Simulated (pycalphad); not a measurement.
Source of the numbers: pycalphad with the COST 507 light-alloy database (1999); pressure 1 atm. The database dates from 1999; later assessments differ in places, in temperatures and in the compounds included. Kinetics are ignored, which matters at the lower temperatures.

Molar enthalpy of Cu-0.73Ni (at.%) in equilibrium (SER reference):

| T (K) | H (kJ/mol) | phases |
|---|---|---|
| 1950 | 61.32 | liquid |
| 1870 | 58.80 | liquid |
| 1790 | 56.28 | liquid |
| 1710 | 53.76 | liquid |
| 1630 | 51.25 | liquid |
| 1550 | 48.73 | liquid |
| 1470 | 46.22 | liquid |
| 1430 | 44.96 | liquid |
| 1390 | 43.70 | liquid |
| 1350 | 29.14 | fcc |
| 1310 | 27.95 | fcc |
| 1230 | 25.58 | fcc |
| 1150 | 23.24 | fcc |
| 1070 | 20.92 | fcc |
| 990 | 18.62 | fcc |
| 910 | 16.36 | fcc |
| 830 | 14.11 | fcc |
| 750 | 11.90 | fcc |
| 670 | 9.72 | fcc |
| 590 | 7.56 | fcc |
| 510 | 5.45 | fcc |

Cooling from 1390 K to 1350 K, across the freezing range, releases 14.6 kJ/mol, or 229 J/g. The slope is 31 J/(mol K) in the liquid and 30 J/(mol K) just below the solidus, where it includes any heat of precipitation. Liquidus 1362 K, solidus 1361 K. Changes were sought between steps of 40 K, so a narrower field can be missed.
